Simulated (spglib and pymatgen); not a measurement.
Space group I4₁/amd, origin choice 1 (No. 141); a = 3.903 Å, b = 3.903 Å, c = 24.259 Å, α = 90.00°, β = 90.00°, γ = 90.00°

```
atom  site  symmetry       x       y       z
----  ----  --------  ------  ------  ------
Ti      8e      2mm.  0.0000  0.0000  0.4239
Ga      8e      2mm.  0.0000  0.0000  0.0886
Ga      8e      2mm.  0.0000  0.0000  0.2495
```

Question: What layers does a cut along (101) meet, and what is the surface unit cell?

Answer: Surface mesh 3.903 Å × 12.439 Å, angle 99.0°, area 47.95 Å². The stacking repeats (up to a lateral shift) every 3.854 Å. Layers (atoms within 0.1 Å grouped), per mesh:

```csv
layer,height (Å),atoms,gap to next (Å)
1,0.00,Ti,0.30
2,0.30,Ga,0.29
3,0.59,Ti,0.33
4,0.92,Ga,0.34
5,1.26,Ga,0.34
6,1.60,Ga,0.28
7,1.88,Ga,0.34
8,2.22,Ga,0.34
9,2.56,Ga,0.33
10,2.89,Ti,0.29
11,3.18,Ga,0.30
12,3.48,Ti,0.38
```

Coordinates from mp-571342 of the Materials Project (computed, not measured). By spglib and pymatgen, symprec 0.01 Å.
